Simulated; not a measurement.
Energy landscape of H2Na, doublet: collinear Na-H-H surface. Scanned: Na-H distance and H-H distance.

Cartesian coordinates as functions of the variables (Å; names that start with a are angles):
```
Na  0  0  -r1
H  0  0  0
H  0  0  r2
```

Computed with CCSD on UHF/aug-cc-pVTZ, frozen core.

Energy in kJ/mol above the lowest grid point; x is the Na-H distance (Å), y the H-H distance (Å).

| y \ x | 1.61 | 1.78 | 1.94 | 2.09 | 2.27 | 2.46 | 2.68 | 2.92 | 3.23 | 3.64 | 4.17 | 4.88 | 5.48 |
|---|---|---|---|---|---|---|---|---|---|---|---|---|---|
| 2.15 | 296.0 | 269.4 | 263.4 | 267.8 | 280.6 | 298.8 | 321.9 | 346.6 | 374.5 | 399.9 | 411.8 | 414.4 | 414.8 |
| 1.91 | 293.8 | 266.6 | 260.1 | 263.9 | 275.9 | 292.9 | 314.1 | 335.8 | 357.7 | 373.3 | 379.5 | 381.4 | 381.8 |
| 1.63 | 287.5 | 258.7 | 250.1 | 251.5 | 259.7 | 271.5 | 285.0 | 296.9 | 306.6 | 312.7 | 315.6 | 316.9 | 317.3 |
| 1.42 | 273.5 | 241.8 | 229.1 | 225.6 | 226.8 | 230.6 | 235.2 | 239.2 | 242.5 | 244.9 | 246.3 | 247.0 | 247.3 |
| 1.27 | 248.2 | 213.8 | 197.1 | 189.2 | 185.1 | 183.8 | 183.8 | 184.3 | 185.0 | 185.6 | 186.2 | 186.7 | 186.9 |
| 1.14 | 210.4 | 174.8 | 155.9 | 145.5 | 138.5 | 134.5 | 132.1 | 130.7 | 129.9 | 129.5 | 129.5 | 129.7 | 129.9 |
| 1.05 | 177.9 | 142.4 | 122.8 | 111.6 | 103.5 | 98.4 | 94.9 | 92.7 | 91.2 | 90.2 | 89.9 | 89.9 | 90.0 |
| 0.96 | 144.4 | 109.3 | 89.6 | 78.0 | 69.3 | 63.6 | 59.4 | 56.6 | 54.5 | 53.1 | 52.5 | 52.4 | 52.5 |
| 0.89 | 120.6 | 85.9 | 66.4 | 54.9 | 45.9 | 39.9 | 35.4 | 32.3 | 29.8 | 28.2 | 27.4 | 27.2 | 27.2 |
| 0.82 | 102.1 | 68.0 | 48.8 | 37.3 | 28.3 | 22.2 | 17.4 | 14.1 | 11.4 | 9.5 | 8.5 | 8.2 | 8.2 |
| 0.76 | 93.6 | 60.1 | 41.2 | 29.9 | 20.9 | 14.7 | 9.9 | 6.3 | 3.5 | 1.4 | 0.4 | 0.0 | 0.0 |
| 0.70 | 96.0 | 63.0 | 44.5 | 33.4 | 24.6 | 18.4 | 13.4 | 9.8 | 6.8 | 4.7 | 3.5 | 3.1 | 3.1 |
| 0.63 | 120.0 | 87.6 | 69.6 | 58.8 | 50.2 | 44.0 | 39.1 | 35.4 | 32.3 | 30.0 | 28.8 | 28.3 | 28.3 |

Points that lie below all their neighbours on the grid: x = 5.48, y = 0.76 on the edge of the grid (0.0 kJ/mol).
